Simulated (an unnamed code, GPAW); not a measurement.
# Ni2PtSe2 (model structure): optical spectrum from first principles, part 2 of 3

Aim: the dielectric function of Ni2PtSe2 (model structure), and the optical constants that follow from it. The structure is a model built here, which may or may not match a known phase. It was built so: 1 of the 3 Ni atoms of the cell replaced by Pt in the R32 structure of Ni3Se2. The cell is first relaxed with the unnamed code.

GPAW 26.7.0; DFT, RPBE, plane-wave PAW (GPAW data sets), scalar-relativistic, RPA, optical limit.

So far: The starting structure; Relaxation.

## Step 3: Ground state

The self-consistent density comes first; it also tells whether there is a gap, which decides the occupations and the need for a Drude term.

This step: DFT, RPBE, plane-wave PAW (GPAW data sets), scalar-relativistic, ground state (GPAW 26.7.0).

Input file gs.py:

```python
from ase import Atoms
from ase.dft.bandgap import bandgap
from gpaw import GPAW, PW, FermiDirac

atoms = Atoms(['Pt', 'Se', 'Se', 'Ni', 'Ni'],
              cell=[[3.15218781, 1.84627280, 2.54557560],
                    [-3.15218781, 1.84627280, 2.54557560],
                    [0.00000000, -3.57156738, 2.45855437]],
              scaled_positions=[[0.24851214, 0.75148786, 0.50000000],
                                [0.75321619, 0.75155317, 0.77245498],
                                [0.24844683, 0.24678381, 0.22754502],
                                [0.74681871, 0.49699387, 0.25463453],
                                [0.50300613, 0.25318129, 0.74536547]],
              pbc=[True, True, True])
atoms.set_initial_magnetic_moments([0.0, 0.0, 0.0, 1.0, 1.0])
atoms.calc = GPAW(mode=PW(450), xc='RPBE', kpts={'size': (5, 5, 5), 'gamma': True},
                  occupations=FermiDirac(0.05), maxiter=150, txt='gs.txt')
print('energy (eV)', atoms.get_potential_energy())
print('Fermi level (eV)', atoms.calc.get_fermi_level())
print('valence electrons', atoms.calc.get_number_of_electrons())
print('gap (eV)', bandgap(atoms.calc, output=None)[0])
print('direct gap (eV)', bandgap(atoms.calc, direct=True, output=None)[0])
print('moments', atoms.get_magnetic_moments().round(3).tolist())
atoms.calc.write('gs.gpw')
```

Started as:

```console
$ OMP_NUM_THREADS=1 python gs.py
```

Numbers of over 12 decimals in the logs are rounded to 6 here.

The log of the run:

```text
__  _  _
 | _ |_)|_||  |
 |__||  | ||/\| - 26.7.0

Versions:
  Python: 3.12.14
  ASE:    3.29.0
  Numpy:  2.5.5
  Scipy:  1.18.1
  Libxc:  7.0.0

Input parameters:
  mode=PW(ecut=450.000000),
  kpts=MonkhorstPack(size=(5, 5, 5), gamma=True),
  maxiter=150,
  occupations=Occupations(name='fermi-dirac', width=0.05, fixmagmom=False),
  xc=XC(name='RPBE')

Diagonalizing LCAO Hamiltonian
Converting LCAO to pw mode

            Se
               Ni
        Pt
             Ni
            Se

Atoms  # Å, Bohr magnetons
|   | symbol |         x |         y |        z |    initial magnetic moments |
| 0 |     Pt | -1.585474 |  0.060489 | 3.774853 | ( 0.0000,  0.0000,  0.0000) |
| 1 |     Se |  0.005242 |  0.019340 | 5.729627 | ( 0.0000,  0.0000,  0.0000) |
| 2 |     Se |  0.005242 |  0.101638 | 1.820079 | ( 0.0000,  0.0000,  0.0000) |
| 3 |     Ni |  0.787495 |  1.386973 | 3.792252 | ( 0.0000,  0.0000,  1.0000) |
| 4 |     Ni |  0.787495 | -1.265995 | 3.757454 | ( 0.0000,  0.0000,  1.0000) |

Unit cell  # Å
| periodic |         x |         y |        z |  lengths |    angles |
|      yes |  3.152188 |  1.846273 | 2.545576 | 4.452524 | 90.996188 |
|      yes | -3.152188 |  1.846273 | 2.545576 | 4.452524 | 90.996188 |
|      yes |  0.000000 | -3.571567 | 2.458554 | 4.335964 | 90.137596 |

Number of symmetries: 2
Symmetry operations  # r_c * U_cc + t_c -> r_c
|   | kind |            matrix            |
| 0 |  E   |  1, 0, 0,  0, 1, 0,  0, 0, 1 |
| 1 |  C2  |  0,-1, 0, -1, 0, 0,  0, 0,-1 |

BZ-sampling:
  Number of BZ points: 125
  Number of IBZ points: 39

  Monkhorst-Pack size: [5, 5, 5]
  Monkhorst-Pack shift: [0, 0, 0]

K-points  # in reciprocal-cell coordinates
|     |                                coordinates |     weight |
|   0 | (  0.00000000,   0.00000000,   0.00000000) | 0.00800000 |
|   1 | (  0.00000000,   0.00000000,   0.20000000) | 0.01600000 |
|   2 | (  0.00000000,   0.00000000,   0.40000000) | 0.01600000 |
|   3 | (  0.20000000,  -0.20000000,   0.00000000) | 0.01600000 |
|   4 | (  0.20000000,  -0.20000000,   0.20000000) | 0.03200000 |
|   5 | (  0.20000000,  -0.20000000,   0.40000000) | 0.03200000 |
|   6 | (  0.20000000,   0.00000000,  -0.40000000) | 0.03200000 |
|   7 | (  0.20000000,   0.00000000,  -0.20000000) | 0.03200000 |
|   8 | (  0.20000000,   0.00000000,   0.00000000) | 0.03200000 |
|   9 | (  0.20000000,   0.00000000,   0.20000000) | 0.03200000 |
| ... |                                            |            |
|  38 | (  0.40000000,   0.40000000,   0.40000000) | 0.01600000 |

Plane wave coefficients: 1875
Cutoff: 450.000000 eV

Spin-components: 2 (collinear spins)
Bands:           42
Projectors:      28
Spin-degeneracy: 1
Datatype:        complex128

Parallelization:
  kpt:    1
  domain: 1
  band:   1

Density:
  Valence electrons: 60.0
  Components: 2
  Grid points: [24 24 24]
  Charge: 0.0  # |e|

Potential:
  Grid points: [24 24 24]

species:
  Pt:
    name:    Platinum
    id:
    Z:       78.0
    valence: 16
    core:    62
    charge:  0.0  # [|e|]
    compensation charges:
      type: gauss
      rc: 0.41  # [Å]
      lmax: 2
    cutoffs:
      filter: 2.26  # [Å]
      core: 2.26  # [Å]
    projectors
    | kind |    occ | energy [eV] | rcut [Å] |
    |   6s |  1.000 |      -5.516 |    1.307 |
    |   5p |  6.000 |     -55.971 |    1.371 |
    |   6p |  0.000 |      -0.856 |    1.371 |
    |   5d |  9.000 |      -6.087 |    1.307 |
    |    s |        |      21.695 |    1.307 |
    |    d |        |      21.125 |    1.307 |

    Using partial waves for Pt as LCAO basis

  Se:
    name:    Selenium
    id:
    Z:       34.0
    valence: 6
    core:    28
    charge:  0.0  # [|e|]
    compensation charges:
      type: gauss
      rc: 0.27  # [Å]
      lmax: 2
    cutoffs:
      filter: 1.77  # [Å]
      core: 2.67  # [Å]
    projectors
    | kind |    occ | energy [eV] | rcut [Å] |
    |   4s |  2.000 |     -17.221 |    0.847 |
    |   4p |  4.000 |      -6.481 |    1.005 |
    |    s |        |       9.991 |    0.847 |
    |    p |        |      20.730 |    1.005 |
    |    d |        |       0.000 |    0.847 |

    Using partial waves for Se as LCAO basis

  Ni:
    name:    Nickel
    id:
    Z:       28.0
    valence: 16
    core:    12
    charge:  0.0  # [|e|]
    compensation charges:
      type: gauss
      rc: 0.36  # [Å]
      lmax: 2
    cutoffs:
      filter: 2.14  # [Å]
      core: 1.98  # [Å]
    projectors
    | kind |    occ | energy [eV] | rcut [Å] |
    |   4s |  2.000 |      -5.557 |    1.164 |
    |   3p |  6.000 |     -71.403 |    1.207 |
    |   4p |  0.000 |      -1.222 |    1.207 |
    |   3d |  8.000 |      -8.814 |    1.138 |
    |    s |        |      21.654 |    1.164 |
    |    d |        |      18.397 |    1.138 |

    Using partial waves for Ni as LCAO basis

Reference energy: -715356.546584  # eV

eigensolver:
  PPCG
  Converge bands: occupied
  niter=2

density mixing:
  MSR1-Mixer
  Pratt-step length: 0.05
  Maximum mixing coefficient: 0.75
  Old densities: 10
  SVD Regularization: 0.005
  Good broyden scale: 1.0
  Trust region scale: 1.0
  Backstep threshold: 4.0
  History deletion threshold: 6.0
  Fourier metric: weight=20.0, sigma=0.015

occupation numbers:
  Fermi-Dirac:
    width: 0.0500  # eV

poisson solver:
  ecut: 3600.000000  # eV

xc functional:
  name: RPBE with 2 nearest neighbor stencil

convergence criteria:
- Maximum [total energy] change in last 3 cyles: 0.0005 eV / valence electron
- Maximum integral of absolute [dens]ity change: 0.0001 electrons / valence electron
- Maximum integral of absolute [eigenst]ate change: 4e-08 eV^2 / valence electron
maximum number of iterations: 150

SCF iterations
|iter     |      energy | eigst |  dens |  magmom |
|iter:   1||  -30.910908 | +0.38 |       |  +2.0011|
|iter:   2||  -27.518284 | -1.29 | -0.92 |  +1.9142|
|iter:   3||  -26.237515 | -1.33 | -1.06 |  +1.6209|
|iter:   4||  -26.249721 | -2.23 | -1.39 |  +1.4207|
|iter:   5||  -26.298888 | -2.15 | -1.42 |  +0.8831|
|iter:   6||  -26.358697 | -2.70 | -1.79 |  +0.3399|
|iter:   7||  -26.366936 | -3.25 | -2.12 |  +0.1231|
|iter:   8||  -26.369246c| -4.00 | -2.41 |  +0.0579|
|iter:   9||  -26.369764c| -4.22 | -2.62 |  +0.0147|
|iter:  10||  -26.369856c| -4.99 | -3.09 |  +0.0070|
|iter:  11||  -26.369889c| -5.99 | -3.60 |  +0.0053|
|iter:  12||  -26.369896c| -6.56 | -3.99 |  +0.0027|
|iter:  13||  -26.369897c| -7.16 | -4.37c|  +0.0006|
|iter:  14||  -26.369898c| -7.82c| -4.88c|  +0.0001|

Converged in 14 steps
Energy contributions relative to reference atoms: (reference = -715356.546584)

Energy contributions:
  Kinetic:          23.061702
  Coulomb:         -18.725220
  Zero:             -0.415217
  External:          0.000000
  Xc:              -30.281352
  Entropy:          -0.019624
  Spinorbit:         0.000000
  ----------------------------
  Free energy:     -26.379709
  Extrapolated:    -26.369898

dipole moment: (-1.009304, 0.000001, 0.000060)  # |e|*Ang

Total magnetic moment: (0.000000, 0.000000, 0.000066)

Local magnetic moments
|        x |        y |         z |
| 0.000000 | 0.000000 |  0.000080 |  # Pt   0
| 0.000000 | 0.000000 |  0.000010 |  # Se   1
| 0.000000 | 0.000000 |  0.000010 |  # Se   2
| 0.000000 | 0.000000 | -0.000059 |  # Ni   3
| 0.000000 | 0.000000 | -0.000059 |  # Ni   4

Fermi level: 7.981
Eigenvalues  # (at kpt = [0.000, 0.000, 0.000])
| band index |      eig [eV] | occ [0-1] |      eig [eV] | occ [0-1] |
|          0 |       -55.594 |     1.000 |       -55.594 |     1.000 |
|        ... |               |           |               |           |
|         21 |         5.888 |     1.000 |         5.888 |     1.000 |
|         22 |         5.944 |     1.000 |         5.944 |     1.000 |
|         23 |         6.382 |     1.000 |         6.382 |     1.000 |
|         24 |         6.551 |     1.000 |         6.551 |     1.000 |
|         25 |         6.716 |     1.000 |         6.716 |     1.000 |
|         26 |         7.036 |     1.000 |         7.036 |     1.000 |
|         27 |         7.089 |     1.000 |         7.089 |     1.000 |
|         28 |         7.406 |     1.000 |         7.406 |     1.000 |
|         29 |         8.502 |     0.000 |         8.502 |     0.000 |
|         30 |         8.838 |     0.000 |         8.838 |     0.000 |
|         31 |         9.249 |     0.000 |         9.249 |     0.000 |
|         32 |         9.634 |     0.000 |         9.634 |     0.000 |
|         33 |         9.753 |     0.000 |         9.753 |     0.000 |
|         34 |        10.771 |     0.000 |        10.771 |     0.000 |
|         35 |        14.958 |     0.000 |        14.958 |     0.000 |
|         36 |        15.208 |     0.000 |        15.208 |     0.000 |
|        ... |               |           |               |           |
|         41 |        19.710 |     0.000 |        19.710 |     0.000 |

No gap
No difference between direct/indirect transitions

--- standard output ---
energy (eV) -26.369898
Fermi level (eV) 7.980704
valence electrons 60.0
gap (eV) 0.0
direct gap (eV) 0.0
moments [0.0, 0.0, 0.0, -0.0, -0.0]
```

Numbers from this step:

| Quantity | Value |
| --- | --- |
| energy | -26.37 eV |
| Fermi energy | 7.981 eV |
| electrons | 60 |

There are states at the Fermi level within the smearing, so the occupations stay smeared and the carriers get a Drude term.

## Step 4: Bands for the response

At the fixed density, many empty bands are solved on the mesh of the response, since the spectrum sums over them.

This step: DFT, RPBE, plane-wave PAW (GPAW data sets), scalar-relativistic, bands at fixed density (GPAW 26.7.0).

Input file nscf.py:

```python
from ase.dft.bandgap import bandgap
from gpaw import GPAW, FermiDirac

calc = GPAW('gs.gpw').fixed_density(kpts={'size': (8, 8, 8), 'gamma': True}, nbands=55, convergence={'bands': 49},
                                    occupations=FermiDirac(0.05), txt='nscf.txt')
print('gap (eV)', bandgap(calc, output=None)[0])
print('direct gap (eV)', bandgap(calc, direct=True, output=None)[0])
calc.write('full.gpw', mode='all')
```

Started as:

```console
$ OMP_NUM_THREADS=1 python nscf.py
```

The log of the run:

```text
Diagonalizing LCAO Hamiltonian
Converting LCAO to pw mode
convergence criteria:
- Maximum integral of absolute [eigenst]ate change: 4e-08 eV^2 / valence electron
maximum number of iterations: 150

SCF iterations
|iter     |      energy | eigst |  dens |  magmom |
|iter:   1||             | +2.11 |       |  +0.0001|
|iter:   2||             | +1.49 |       |  +0.0001|
|iter:   3||             | +0.65 |       |  +0.0001|
|iter:   4||             | -0.26 |       |  +0.0001|
|iter:   5||             | -0.98 |       |  +0.0001|
|iter:   6||             | -1.72 |       |  +0.0001|
|iter:   7||             | -2.39 |       |  +0.0001|
|iter:   8||             | -3.06 |       |  +0.0001|
|iter:   9||             | -3.73 |       |  +0.0001|
|iter:  10||             | -4.45 |       |  +0.0001|
|iter:  11||             | -5.15 |       |  +0.0001|
|iter:  12||             | -5.87 |       |  +0.0001|
|iter:  13||             | -6.55 |       |  +0.0001|
|iter:  14||             | -7.19 |       |  +0.0001|
|iter:  15||             | -7.65c|       |  +0.0001|
SCF steps: 15
  __  _  _
 | _ |_)|_||  |
 |__||  | ||/\| - 26.7.0

Versions:
  Python: 3.12.14
  ASE:    3.29.0
  Numpy:  2.5.5
  Scipy:  1.18.1
  Libxc:  7.0.0

Input parameters:
  mode=PW(ecut=450.000000),
  convergence={'bands': 49},
  gpts=array([24, 24, 24]),
  kpts=MonkhorstPack(size=(8, 8, 8), gamma=True),
  maxiter=150,
  nbands=55,
  occupations=Occupations(name='fermi-dirac', width=0.05, fixmagmom=False),
  parallel={},
  xc=XC(name='RPBE')

--- standard output ---
gap (eV) 0.0
direct gap (eV) 0.0
```

[end of part 2 of 3]

[Machine, clock and banner lines and Python warnings are left out of the logs.]

[Logs are printed without paths, hosts, clocks, repeated set-up lines and the standing remarks that a program may print on its own settings, such as how far it seeks lower states.]

[Hosts, paths, dates, database ids (printed as entryN), source tags and the programs' standing remarks are cut or masked in the printed files.]
